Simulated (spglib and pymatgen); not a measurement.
Sr(BiO2)2 structure problem

Sr(BiO2)2: monoclinic, a = 19.5764 Å, b = 4.3391 Å, c = 6.2094 Å, α = 90.00°, β = 95.59°, γ = 90.00°.

Q: Give the spacings of the planes (201) and (-1 3 3) and the angle between them.

A: d(201) = 5.003 Å, d(-1 3 3) = 1.186 Å, angle between normals 62.7°; both lie in the zone [-3 -7 6].

Q: Compute d for (-1 2 1) and (2 -1 1) and their interplanar angle.

A: d(-1 2 1) = 2.043 Å, d(2 -1 1) = 3.278 Å, angle between normals 124.5°; both lie in the zone [1 1 -1].

Q: Compute d for (-2 3 2) and (211) and their interplanar angle.

A: d(-2 3 2) = 1.305 Å, d(211) = 3.278 Å, angle between normals 29.8°; both lie in the zone [1 6 -8].

Structure: Materials Project mp-29048, relaxed with DFT. (spglib and pymatgen; tolerance 0.01 Å.)
